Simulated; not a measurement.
## Sc on Cu(110): change of the work function: the clean slab

Plane-wave DFT, r2SCAN, built-in PAW.

Input file input.yaml:

```yaml
crystal:
  lattice:
    - [3.61, 0.0, 0.0]
    - [0.0, 2.5526554801, 0.0]
    - [0.0, 0.0, 23.1053109602]
  atoms:
    - { symbol: Cu, position: [0.0, 0.0, 0.3895208342] }
    - { symbol: Cu, position: [0.5, 0.5, 0.4447604171] }
    - { symbol: Cu, position: [0.0, 0.0, 0.5] }
    - { symbol: Cu, position: [0.5, 0.5, 0.5552395829] }
    - { symbol: Cu, position: [0.0, 0.0, 0.6104791658] }
kpoints:
  mp_grid: { grid: [8, 12, 1] }
hamiltonian:
  xc: r2scan
scf:
  occupations: { method: fermi_dirac, width: 0.1 }
  convergence: { dr2_threshold: 1.0e-08 }
efield:
  axis: 3
  dipole_correction: true
  ramp_position: 0.97
  ramp_width: 0.06
relax:
  f_tol: 0.02
  max_steps: 60
  constraints: [{ sites: [0, 1] }]
output:
  write_potential: true
  write_density: true
  volumetric_format: npy
```

Run with:

```console
$ dft run input.yaml --threads 4 --pin off --max-ram 12288MiB --backend cpu --events-out ev --progress --plain --runs-dir out
```

**Question.** What does this run give for the work function, upper face; work function, lower face; and electron's electrostatic potential energy less the Fermi level against z?

In the vacuum the potential turns flat, and its height over the Fermi level, 4.41 eV, is the work function of the face beside that plateau.

Forces are held to the 4 operations that the run works with; a distortion that breaks them can't arise in this run.

Step by step:

| step | energy less that of the first step (eV) | largest force component (eV/Å) |
| --- | --- | --- |
| 1 | 0.0000 | 0.6453 |
| 2 | -0.0370 | 0.4051 |
| 3 | -0.0590 | 0.0598 |
| 4 | -0.0594 | 0.0043 |

The atoms that moved most (Å):

```
atom     dx     dy      dz  length
 Cu5  0.000  0.000  -0.184   0.184
 Cu3  0.000  0.000  -0.062   0.062
 Cu4  0.000  0.000  -0.018   0.018
```

Final coordinates:

```xyz
5
Lattice="3.6100 0.0000 0.0000 0.0000 2.5527 0.0000 0.0000 0.0000 23.1053" Properties=species:S:1:pos:R:3
Cu    0.0000    0.0000    9.0000
Cu    1.8050    1.2763   10.2763
Cu    0.0000    0.0000   11.4906
Cu    1.8050    1.2763   12.8112
Cu    0.0000    0.0000   13.9212
```

This step gave:

```
work function, upper face      : 4.409 eV
work function, lower face      : 4.316 eV
dipole along the normal        : -0.004742 e·Å
step between the vacuum levels : 0.09312 eV
```

Running mean over 1.276 Å of the planar mean; the ramp of the sawtooth is left out. Electron's electrostatic potential energy less the Fermi level against z:

| z (Å) | electron's electrostatic potential energy less the Fermi level (eV) |
| --- | --- |
| 3 | 4.32 |
| 4 | 4.32 |
| 5 | 4.31 |
| 6 | 4.30 |
| 7 | 4.08 |
| 8 | 0.961 |
| 9 | -7.35 |
| 10 | -8.61 |
| 11 | -9.22 |
| 12 | -8.32 |
| 13 | -9.70 |
| 14 | -7.69 |
| 15 | 1.64 |
| 16 | 4.22 |
| 17 | 4.39 |
| 18 | 4.41 |
| 19 | 4.41 |
| 20 | 4.41 |

Wall times in the study that this comes from, which may hold more runs than are used here, all on 4 threads of Arm Neoverse V1, shared host:

| run | level | formula | atoms | k-mesh | cutoff | wall time |
| --- | --- | --- | --- | --- | --- | --- |
| relaxation of atoms | r2SCAN | Cu | 5 | 8×12×1 | 500 eV | 2.3 min |
| relaxation of atoms and DOS | r2SCAN | ScCu20 | 21 | 4×6×1 | 500 eV | 47 min |
| relaxation of atoms and DOS | r2SCAN | ScCu10 | 22 | 4×6×1 | 500 eV | 48 min |
| relaxation of atoms | r2SCAN | ScCu5 | 6 | 8×12×1 | 500 eV | 5.4 min |
| SCF | PBEsol | ScCu20 | 21 | 4×6×1 | 420 eV | 3.2 min |
| SCF | PBE | ScCu20 | 21 | 4×6×1 | 420 eV | 2.8 min |
| SCF | LDA | ScCu20 | 21 | 4×6×1 | 420 eV | 2.8 min |
| SCF | PBE | ScCu20 | 21 | 4×6×1 | 1251.7 eV | 11 min |
| relaxation of atoms (altered settings) | r2SCAN | ScCu5 | 6 | 8×12×1 | 500 eV | 5.6 min |

[Logs are printed without paths, hosts, clocks, repeated set-up lines and the standing remarks that a program may print on its own settings, such as how far it seeks lower states.]

[Hosts, paths, dates, database ids (printed as entryN), source tags and the programs' standing remarks are cut or masked in the printed files.]

[Maps of the electrostatic potential energy from the program leave out the sawtooth potential of an applied field or a dipole correction, so their vacuum need not be flat; planar profiles and work functions include it.]
